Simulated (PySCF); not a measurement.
Gas-phase reaction: TeF₆ + 4 O₂ → TeO₂ + 6 FO

Energies from PySCF, thermal terms from the rigid-rotor harmonic-oscillator model, ideal gas at 1 bar. † marks an energy on the PBE0/def2-TZVP geometry and frequencies; other levels use their own. MP2 freezes the core. Open shells (unrestricted): O₂ (multiplicity 3), FO (multiplicity 2, electronic degeneracy 4); the rest are closed-shell singlets. Spin-orbit splitting is ignored; it lowers the true energy and changes the entropy of FO. Te: scalar-relativistic def2 core potential, no spin-orbit coupling. MP2 isn't extrapolated to the basis-set limit; its ΔH°(298 K) is 2131.3 kJ in def2-SVP and 2129.8 kJ in def2-TZVPP. The harmonic model lacks anharmonicity and excited electronic states, which grow with temperature; levels with a mode under 35 cm⁻¹ are left out.

ΔH° and ΔS° at 298 K: BLYP/def2-TZVP† 1798 kJ, 417 J/K; MP2/def2-SVP† 2131 kJ, 417 J/K; PBE/def2-SVP 1881 kJ, 409 J/K; PBE/def2-TZVP† 1887 kJ, 417 J/K; PBE0/def2-SVP† 1933 kJ, 417 J/K.

**Question.** With the heat capacities included, give log10 K (1 bar) at 800, 1200, 1800, 2000, 2500 K from BLYP/def2-TZVP†, MP2/def2-SVP†, PBE/def2-SVP, PBE/def2-TZVP†, PBE0/def2-SVP†.

**Answer.** 
| T (K) | BLYP/def2-TZVP† | MP2/def2-SVP† | PBE/def2-SVP | PBE/def2-TZVP† | PBE0/def2-SVP† |
|---|---|---|---|---|---|
| 800 | -95.9 | -117.7 | -101.8 | -101.7 | -104.7 |
| 1200 | -57.0 | -71.5 | -61.1 | -60.9 | -62.9 |
| 1800 | -31.2 | -40.9 | -34.1 | -33.8 | -35.2 |
| 2000 | -26.1 | -34.8 | -28.7 | -28.4 | -29.6 |
| 2500 | -16.9 | -23.9 | -19.1 | -18.8 | -19.7 |
